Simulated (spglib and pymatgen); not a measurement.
```
YCrO4
1.0
   -2.53404     2.53404     5.70578
    2.53404    -2.53404     5.70578
    2.53404     2.53404    -5.70578
Y Cr O
2 2 8
Direct
  0.25000   0.75000   0.50000
  0.50000   0.50000   0.00000
  0.00000   0.00000   0.00000
  0.75000   0.25000   0.50000
  0.66484   0.06685   0.88671
  0.93315   0.81986   0.59799
  0.18014   0.77813   0.11329
  0.22187   0.33516   0.40201
  0.81685   0.43014   0.90201
  0.56986   0.47187   0.38671
  0.52813   0.91484   0.09799
  0.08516   0.18315   0.61329
```

Task: Give the reciprocal lattice vectors (with 2π) and the volume of the Brillouin zone.

Result: rows in 1/Å:
```
0.0000  1.2398  0.5506
1.2398  0.0000  0.5506
1.2398  1.2398  0.0000
```

Zone volume 1.693 Å⁻³.

Task: How many irreducible k-points remain of a Γ-centred 12×12×12 mesh, with time reversal?

Result: 242 of 1728.

The structure is the DFT-relaxed one (GGA, GGA+U or r2SCAN) of Materials Project entry mp-555657. Analysis: spglib and pymatgen, 0.01 Å.
